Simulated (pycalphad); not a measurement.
Effect of Zn content in Al-Zn-Sn

Computed with pycalphad from the COST 507 light-alloy database (1999), at 1 atm. These are 1990s assessments: newer ones move some temperatures and phases. Amounts are mole fractions of atoms.

```tsv
alloy	liquidus (K)	first solid	solidus (K)	phases at 375 K
Al-2.561Zn-1.963Sn (wt.%)	926	FCC_A1	495	FCC_A1 1.00, BCT_A5 under 0.01
Al-3.413Zn-1.953Sn (wt.%)	925	FCC_A1	492	FCC_A1 1.00, BCT_A5 under 0.01
Al-5.069Zn-1.933Sn (wt.%)	?	FCC_A1	?	?
Al-9.846Zn-1.877Sn (wt.%)	914	FCC_A1	476	FCC_A1 0.97, HCP_ZN 0.03, BCT_A5 under 0.01
```

Q: Fill in the missing entries.

A: 
- Al-5.069Zn-1.933Sn (wt.%), liquidus (K): 922
- Al-5.069Zn-1.933Sn (wt.%), solidus (K): 488
- Al-5.069Zn-1.933Sn (wt.%), phases at 375 K: FCC_A1 0.99, BCT_A5 under 0.01, HCP_ZN under 0.01

FCC_A1 is fcc; HCP_ZN is hcp (Zn); BCT_A5 is bct (Sn).
